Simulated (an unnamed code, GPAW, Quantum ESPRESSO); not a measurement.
# Photoemission of the MXene Zr3N2 with S ends, part 5 of 8

What would XPS and angle-resolved spectra of the MXene Zr3N2 with S ends look like?

unnamed code, Quantum ESPRESSO 7.5 and GPAW 26.7.0; DFT, PBE, plane-wave PAW, default files, scalar-relativistic (the session's first sound run).

So far, work function, upper face (eV): 5.70 in steps 2, 3 and 5.

## 6. Projected DOS and spectra

Level of this step: DFT, PBE, plane waves, ultrasoft GBRV pseudopotentials, scalar-relativistic (Quantum ESPRESSO).

projwfc.x splits the states by atom and shell, which the spectra need, since each shell has its own cross section.

File projwfc.in:

```
&projwfc
  prefix = 'pes'
  outdir = './tmp'
  filpdos = 'pes'
  ngauss = 0
  degauss = 0.01102
  DeltaE = 0.05
  Emin = -26.73
  Emax = 15.27
/
```

The run is started by

```bash
$ OMP_NUM_THREADS=1 mpirun -n 8 projwfc.x -in projwfc.in > projwfc.out
```

Log:

```text
[banner, memory and clock lines left out]
Program PROJWFC v.7.5 starts

          URL

     ./tmp/pes.save/

     IMPORTANT: XC functional enforced from input :
     Exchange-correlation= PBE
                           (   1   4   3   4   0   0   0)
     Any further DFT definition will be discarded
     Please, verify this is what you really want

     negative rho (up, down):  1.858E-01 0.000E+00

     Gaussian broadening (read from input): ngauss,degauss=   0    0.011020

     Calling projwave ....
     one sub-group per band group will be used

     linear algebra parallelized on   4 procs

  Problem Sizes
  natomwfc =           55
  nx       =           28
  nbnd     =           37
  nkstot   =           19
  npwx     =          815
  nkb      =          106

     Atomic states used for projection
     (read from pseudopotential files):

     state #   1: atom   1 (S  ), wfc  1 (l=0 m= 1)
     state #   2: atom   1 (S  ), wfc  2 (l=1 m= 1)
     state #   3: atom   1 (S  ), wfc  2 (l=1 m= 2)
     state #   4: atom   1 (S  ), wfc  2 (l=1 m= 3)
     state #   5: atom   2 (Zr ), wfc  1 (l=0 m= 1)
     state #   6: atom   2 (Zr ), wfc  2 (l=1 m= 1)
     state #   7: atom   2 (Zr ), wfc  2 (l=1 m= 2)
     state #   8: atom   2 (Zr ), wfc  2 (l=1 m= 3)
     state #   9: atom   2 (Zr ), wfc  3 (l=2 m= 1)
     state #  10: atom   2 (Zr ), wfc  3 (l=2 m= 2)
     state #  11: atom   2 (Zr ), wfc  3 (l=2 m= 3)
     state #  12: atom   2 (Zr ), wfc  3 (l=2 m= 4)
     state #  13: atom   2 (Zr ), wfc  3 (l=2 m= 5)
     state #  14: atom   2 (Zr ), wfc  4 (l=0 m= 1)
     state #  15: atom   2 (Zr ), wfc  5 (l=1 m= 1)
     state #  16: atom   2 (Zr ), wfc  5 (l=1 m= 2)
     state #  17: atom   2 (Zr ), wfc  5 (l=1 m= 3)
     state #  18: atom   3 (N  ), wfc  1 (l=0 m= 1)
     state #  19: atom   3 (N  ), wfc  2 (l=1 m= 1)
     state #  20: atom   3 (N  ), wfc  2 (l=1 m= 2)
     state #  21: atom   3 (N  ), wfc  2 (l=1 m= 3)
     state #  22: atom   4 (Zr ), wfc  1 (l=0 m= 1)
     state #  23: atom   4 (Zr ), wfc  2 (l=1 m= 1)
     state #  24: atom   4 (Zr ), wfc  2 (l=1 m= 2)
[...]
state #  35: atom   5 (N  ), wfc  1 (l=0 m= 1)
     state #  36: atom   5 (N  ), wfc  2 (l=1 m= 1)
     state #  37: atom   5 (N  ), wfc  2 (l=1 m= 2)
     state #  38: atom   5 (N  ), wfc  2 (l=1 m= 3)
[...]
state #  44: atom   6 (Zr ), wfc  3 (l=2 m= 2)
     state #  45: atom   6 (Zr ), wfc  3 (l=2 m= 3)
     state #  46: atom   6 (Zr ), wfc  3 (l=2 m= 4)
     state #  47: atom   6 (Zr ), wfc  3 (l=2 m= 5)
     state #  48: atom   6 (Zr ), wfc  4 (l=0 m= 1)
     state #  49: atom   6 (Zr ), wfc  5 (l=1 m= 1)
     state #  50: atom   6 (Zr ), wfc  5 (l=1 m= 2)
     state #  51: atom   6 (Zr ), wfc  5 (l=1 m= 3)
     state #  52: atom   7 (S  ), wfc  1 (l=0 m= 1)
     state #  53: atom   7 (S  ), wfc  2 (l=1 m= 1)
     state #  54: atom   7 (S  ), wfc  2 (l=1 m= 2)
     state #  55: atom   7 (S  ), wfc  2 (l=1 m= 3)

 k =   0.0000000000  0.0000000000  0.0000000000
==== e(   1) =   -46.30482 eV ====
     psi = 0.841*[#  22]+0.039*[#  15]+0.039*[#  49]+0.018*[#   5]+0.018*[#  39]
          +0.017*[#  14]+0.017*[#  48]+0.003*[#  26]+0.003*[#  19]+0.003*[#  36]
          +0.002*[#  31]
    |psi|^2 = 1.000
==== e(   2) =   -46.04485 eV ====
     psi = 0.429*[#   5]+0.429*[#  39]+0.123*[#  32]+0.003*[#   2]+0.003*[#  53]
          +0.002*[#  19]+0.002*[#  36]+0.002*[#   9]+0.002*[#  43]+0.002*[#  15]
          +0.002*[#  49]
    |psi|^2 = 1.000
==== e(   3) =   -46.03464 eV ====
     psi = 0.451*[#   5]+0.451*[#  39]+0.031*[#  22]+0.028*[#  31]+0.005*[#  26]
          +0.005*[#   2]+0.005*[#  53]+0.004*[#  19]+0.004*[#  36]+0.003*[#   9]
          +0.003*[#  43]+0.003*[#  15]+0.003*[#  49]+0.002*[#  14]+0.002*[#  48]

    |psi|^2 = 1.000
==== e(   4) =   -24.76181 eV ====
     psi = 0.632*[#  23]+0.148*[#   6]+0.148*[#  40]+0.018*[#  32]+0.011*[#  15]
          +0.011*[#  49]+0.008*[#  18]+0.008*[#  35]+0.004*[#  14]+0.004*[#  48]
          +0.001*[#   1]+0.001*[#   2]+0.001*[#  52]+0.001*[#  53]
    |psi|^2 = 1.000
==== e(   5) =   -24.23293 eV ====
     psi = 0.474*[#   6]+0.474*[#  40]+0.015*[#  31]+0.008*[#  15]+0.008*[#  49]
          +0.004*[#   1]+0.004*[#  52]+0.003*[#  18]+0.003*[#  35]+0.002*[#   2]
          +0.002*[#  53]
    |psi|^2 = 1.000
==== e(   6) =   -24.13032 eV ====
     psi = 0.468*[#  24]+0.468*[#  25]+0.012*[#  33]+0.012*[#  34]+0.009*[#   7]
          +0.009*[#   8]+0.009*[#  41]+0.009*[#  42]
    |psi|^2 = 1.000
==== e(   7) =   -24.13032 eV ====
     psi = 0.468*[#  24]+0.468*[#  25]+0.012*[#  33]+0.012*[#  34]+0.009*[#   7]
          +0.009*[#   8]+0.009*[#  41]+0.009*[#  42]
    |psi|^2 = 1.000
==== e(   8) =   -23.96452 eV ====
     psi = 0.329*[#   6]+0.329*[#  40]+0.309*[#  23]+0.008*[#  14]+0.008*[#  48]
          +0.004*[#  32]+0.003*[#   1]+0.003*[#  52]+0.002*[#  19]+0.002*[#  36]
          +0.002*[#   2]+0.002*[#  53]
    |psi|^2 = 1.000
==== e(   9) =   -23.89404 eV ====
     psi = 0.242*[#   7]+0.242*[#   8]+0.242*[#  41]+0.242*[#  42]+0.007*[#  16]
          +0.007*[#  17]+0.007*[#  50]+0.007*[#  51]
    |psi|^2 = 1.000
==== e(  10) =   -23.89404 eV ====
     psi = 0.242*[#   7]+0.242*[#   8]+0.242*[#  41]+0.242*[#  42]+0.007*[#  16]
          +0.007*[#  17]+0.007*[#  50]+0.007*[#  51]
    |psi|^2 = 1.000
==== e(  11) =   -23.88553 eV ====
     psi = 0.233*[#   7]+0.233*[#   8]+0.233*[#  41]+0.233*[#  42]+0.015*[#  24]
          +0.015*[#  25]+0.007*[#  16]+0.007*[#  17]+0.007*[#  50]+0.007*[#  51]
          +0.001*[#  33]+0.001*[#  34]+0.001*[#  20]+0.001*[#  21]+0.001*[#  37]
          +0.001*[#  38]
    |psi|^2 = 1.000
==== e(  12) =   -23.88553 eV ====
     psi = 0.233*[#   7]+0.233*[#   8]+0.233*[#  41]+0.233*[#  42]+0.015*[#  24]
          +0.015*[#  25]+0.007*[#  16]+0.007*[#  17]+0.007*[#  50]+0.007*[#  51]
          +0.001*[#  33]+0.001*[#  34]+0.001*[#  20]+0.001*[#  21]+0.001*[#  37]
          +0.001*[#  38]
    |psi|^2 = 1.000
==== e(  13) =   -12.20465 eV ====
     psi = 0.263*[#  18]+0.263*[#  35]+0.165*[#  31]+0.084*[#  14]+0.084*[#  48]
          +0.031*[#  15]+0.031*[#  49]+0.027*[#  22]+0.010*[#   1]+0.010*[#  52]
          +0.008*[#   5]+0.008*[#  39]+0.008*[#   6]+0.008*[#  40]
    |psi|^2 = 0.999
==== e(  14) =   -11.31854 eV ====
     psi = 0.289*[#  18]+0.289*[#  35]+0.182*[#  32]+0.064*[#  14]+0.064*[#  48]
          +0.031*[#  23]+0.018*[#   1]+0.018*[#  52]+0.014*[#   5]+0.014*[#  39]
          +0.004*[#   6]+0.004*[#  40]+0.001*[#   9]+0.001*[#  15]+0.001*[#  43]
          +0.001*[#  49]
    |psi|^2 = 0.999
==== e(  15) =    -9.47225 eV ====
     psi = 0.289*[#   1]+0.289*[#  52]+0.109*[#  15]+0.109*[#  49]+0.068*[#  14]
[...]
+0.001*[#  18]+0.001*[#  35]
[...]
+0.002*[#  16]+0.002*[#  17]+0.002*[#  50]+0.002*[#  51]
[...]
+0.002*[#  16]+0.002*[#  17]+0.002*[#  50]+0.002*[#  51]
[...]
+0.002*[#  33]+0.002*[#  34]
[...]
+0.002*[#  33]+0.002*[#  34]
[...]
+0.002*[#  23]+0.001*[#   5]+0.001*[#  39]
[...]
+0.002*[#  21]+0.002*[#  37]+0.002*[#  38]
[...]
+0.002*[#  21]+0.002*[#  37]+0.002*[#  38]
[...]
+0.001*[#  15]+0.001*[#  49]
[...]
k =   0.0000000000  0.0962250449  0.0000000000
[...]
+0.002*[#  26]+0.001*[#   9]+0.001*[#  43]
[...]
+0.003*[#  43]+0.003*[#  49]+0.002*[#  33]+0.002*[#  34]
[...]
+0.001*[#  42]+0.001*[#  52]+0.001*[#  53]
[...]
+0.001*[#  41]+0.001*[#  42]
[...]
+0.001*[#  37]+0.001*[#  38]
[...]
+0.001*[#  36]+0.001*[#  37]+0.001*[#  38]+0.001*[#  52]
[...]
+0.001*[#  32]
[...]
+0.001*[#  36]
[...]
+0.006*[#  17]+0.006*[#  50]+0.006*[#  51]
[...]
+0.001*[#  38]
[...]
+0.001*[#  24]+0.001*[#  25]
[...]
+0.002*[#  29]+0.002*[#  30]+0.001*[#   9]+0.001*[#  43]
[...]
+0.002*[#  26]+0.002*[#  44]+0.002*[#  45]+0.002*[#  53]
[...]
+0.002*[#   2]+0.002*[#  53]+0.001*[#  23]
[...]
+0.003*[#  18]+0.003*[#  35]+0.002*[#  33]+0.002*[#  34]
[...]
+0.002*[#  54]+0.002*[#  55]
[...]
+0.001*[#  51]
[...]
+0.002*[#   1]+0.002*[#  52]+0.001*[#   5]+0.001*[#  39]
[...]
+0.001*[#  17]+0.001*[#  50]+0.001*[#  51]
[...]
+0.001*[#  55]
[...]
+0.001*[#  40]
[...]
+0.002*[#  16]+0.002*[#  17]+0.002*[#  50]+0.002*[#  51]
[...]
+0.001*[#  50]+0.001*[#  51]
[...]
+0.003*[#  34]
[...]
+0.004*[#  19]+0.004*[#  36]+0.003*[#  14]+0.003*[#  48]
[...]
+0.005*[#  18]+0.005*[#  35]+0.001*[#  22]
[...]
+0.003*[#  38]+0.001*[#   1]+0.001*[#  23]+0.001*[#  52]
[...]
+0.003*[#  29]+0.003*[#  30]
[...]
+0.001*[#  16]+0.001*[#  17]+0.001*[#  50]+0.001*[#  51]
[...]
+0.003*[#  37]+0.003*[#  38]+0.003*[#  50]+0.003*[#  51]
[...]
k =   0.0000000000  0.1924500897  0.0000000000
[...]
+0.002*[#  36]
[...]
+0.001*[#  19]+0.001*[#  36]+0.002*[#  48]
[...]
+0.002*[#  15]+0.002*[#  49]+0.001*[#   9]+0.001*[#  43]
[...]
+0.001*[#  28]
[...]
+0.004*[#  42]+0.003*[#  18]+0.003*[#  35]
[...]
+0.002*[#  37]+0.002*[#  38]
[...]
+0.001*[#  33]+0.001*[#  34]
[...]
+0.001*[#  37]+0.001*[#  38]
[...]
k =   0.0000000000  0.2886751346  0.0000000000
[...]
k =   0.0000000000  0.3849001794  0.0000000000
[...]
k =   0.0000000000  0.4811252243  0.0000000000
[...]
+0.002*[#  31]+0.002*[#  36]+0.001*[#  14]+0.001*[#  48]
[...]
+0.002*[#  37]+0.002*[#  38]+0.001*[#  19]+0.001*[#  36]
[...]
+0.001*[#  55]
[...]
+0.001*[#  39]+0.001*[#   6]+0.001*[#  40]
[...]
+0.002*[#  40]+0.001*[#  27]+0.001*[#  28]
[...]
+0.002*[#  53]+0.001*[#   5]+0.001*[#  39]
[...]
+0.001*[#  40]
[...]
psi = 0.098*[#  2
[... cut ...]
50]+0.002*[#  51]+0.001*[#   2]+0.001*[#  33]+0.001*[#  34]
          +0.001*[#  53]
[...]
+0.001*[#  53]+0.001*[#   1]+0.001*[#  52]
[...]
+0.001*[#  54]+0.001*[#  55]+0.001*[#  18]+0.001*[#  35]
[...]
+0.001*[#  17]+0.001*[#  50]+0.001*[#  51]
[...]
+0.001*[#  50]+0.001*[#  51]
[...]
+0.002*[#  52]
[...]
+0.002*[#  53]
[...]
+0.002*[#   2]+0.002*[#  53]+0.001*[#   5]+0.001*[#  39]
[...]
+0.001*[#  25]+0.001*[#  41]+0.001*[#  42]
[...]
+0.001*[#   6]+0.001*[#  40]
[...]
+0.001*[#   1]+0.001*[#  52]
[...]
+0.001*[#  53]
[...]
+0.001*[#   6]+0.001*[#  40]
[...]
+0.001*[#  52]
[...]
+0.001*[#  14]+0.001*[#  48]
[...]
+0.002*[#  37]+0.002*[#  38]+0.002*[#  14]+0.002*[#  48]
[...]
+0.002*[#   8]+0.002*[#  41]+0.002*[#  42]
[...]
+0.002*[#  28]
[...]
+0.003*[#  40]+0.001*[#  18]+0.001*[#  35]+0.001*[#  32]
[...]
+0.001*[#  51]+0.001*[#  33]+0.001*[#  34]
[...]
+0.002*[#  33]+0.002*[#  34]
    |psi|^2 = 0.978
==== e(  31) =     4.51978 eV ====
     psi = 0.128*[#  26]+0.079*[#  29]+0.079*[#  30]+0.056*[#  12]+0.056*[#  13]
[...]
+0.001*[#  18]+0.001*[#  35]
    |psi|^2 = 0.980
==== e(  32) =     5.73856 eV ====
     psi = 0.112*[#  12]+0.112*[#  13]+0.112*[#  46]+0.112*[#  47]+0.078*[#   9]
[...]
+0.002*[#  35]+0.002*[#  50]+0.002*[#  51]+0.001*[#  32]
    |psi|^2 = 0.982
==== e(  33) =     5.87608 eV ====
     psi = 0.155*[#  26]+0.123*[#  29]+0.123*[#  30]+0.109*[#   9]+0.109*[#  43]
[...]
|psi|^2 = 0.991
==== e(  34) =     6.02771 eV ====
     psi = 0.137*[#  26]+0.069*[#  27]+0.069*[#  28]+0.060*[#   9]+0.060*[#  43]
[...]
+0.002*[#  49]+0.002*[#  53]+0.002*[#   1]+0.002*[#  52]
    |psi|^2 = 0.965
==== e(  35) =     6.75330 eV ====
     psi = 0.154*[#  12]+0.154*[#  13]+0.154*[#  46]+0.154*[#  47]+0.069*[#  26]
[...]
+0.002*[#  49]+0.002*[#  32]
    |psi|^2 = 0.991
==== e(  36) =     6.99634 eV ====
     psi = 0.173*[#   9]+0.173*[#  43]+0.109*[#  26]+0.052*[#  29]+0.052*[#  30]
[...]
+0.001*[#  15]+0.001*[#  31]+0.001*[#  49]+0.001*[#   1]+0.001*[#  52]

    |psi|^2 = 0.978
==== e(  37) =     7.35541 eV ====
     psi = 0.152*[#  27]+0.152*[#  28]+0.062*[#  10]+0.062*[#  11]+0.062*[#  44]
          +0.062*[#  45]+0.044*[#  18]+0.044*[#  35]+0.023*[#  29]+0.023*[#  30]
          +0.017*[#   3]+0.017*[#   4]+0.017*[#  54]+0.017*[#  55]+0.014*[#  20]
          +0.014*[#  21]+0.014*[#  37]+0.014*[#  38]+0.012*[#  12]+0.012*[#  13]
          +0.012*[#  46]+0.012*[#  47]+0.012*[#   9]+0.012*[#  43]+0.010*[#  14]
          +0.010*[#  48]+0.006*[#  31]+0.004*[#   2]+0.004*[#  53]+0.004*[#  33]
          +0.004*[#  34]+0.003*[#   1]+0.003*[#  52]+0.003*[#  15]+0.003*[#  49]
          +0.002*[#  16]+0.002*[#  17]+0.002*[#  50]+0.002*[#  51]+0.002*[#  26]

    |psi|^2 = 0.953

 k =   0.1666666667  0.5773502692  0.0000000000
==== e(   1) =   -46.23965 eV ====
     psi = 0.926*[#  22]+0.026*[#  31]+0.004*[#  16]+0.004*[#  17]+0.004*[#  50]
          +0.004*[#  51]+0.003*[#  20]+0.003*[#  21]+0.0
```

Numbers from this step:

| Item | Value |
| --- | --- |
| share of occupied states in no projected shell | 0.0028 of the occupied states in the window |

(Part 5 of 8 ends here.)

[Logs are printed without paths, hosts, clocks, repeated set-up lines and the standing remarks that a program may print on its own settings, such as how far it seeks lower states.]

[Hosts, paths, dates, database ids (printed as entryN), source tags and the programs' standing remarks are cut or masked in the printed files.]

[Maps of the electrostatic potential energy from the unnamed code leave out the sawtooth potential of an applied field or a dipole correction, so their vacuum need not be flat; work functions include it.]
